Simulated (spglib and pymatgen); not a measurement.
## Ni5Ge3 structure problem

Ni₅Ge₃: monoclinic, a = 10.8882 Å, b = 6.7216 Å, c = 6.3650 Å, α = 90.00°, β = 121.57°, γ = 90.00°.

**Question.** Give the spacings of the planes (-1 3 -2) and (3 0 -1) and the angle between them.

**Answer.** d(-1 3 -2) = 1.604 Å, d(3 0 -1) = 3.624 Å, angle between normals 96.3°; both lie in the zone [-3 -7 -9].

**Question.** Compute d for (3 0 -2) and (3 -1 2) and their interplanar angle.

**Answer.** d(3 0 -2) = 2.940 Å, d(3 -1 2) = 1.606 Å, angle between normals 98.5°; both lie in the zone [-2 -12 -3].

**Question.** Give the spacings of the planes (2 -1 1) and (-1 3 -2) and the angle between them.

**Answer.** d(2 -1 1) = 2.633 Å, d(-1 3 -2) = 1.604 Å, angle between normals 152.4°; both lie in the zone [-1 3 5].

Coordinates from mp-1106111 of the Materials Project (computed, not measured). Worked out with spglib and pymatgen to 0.01 Å.
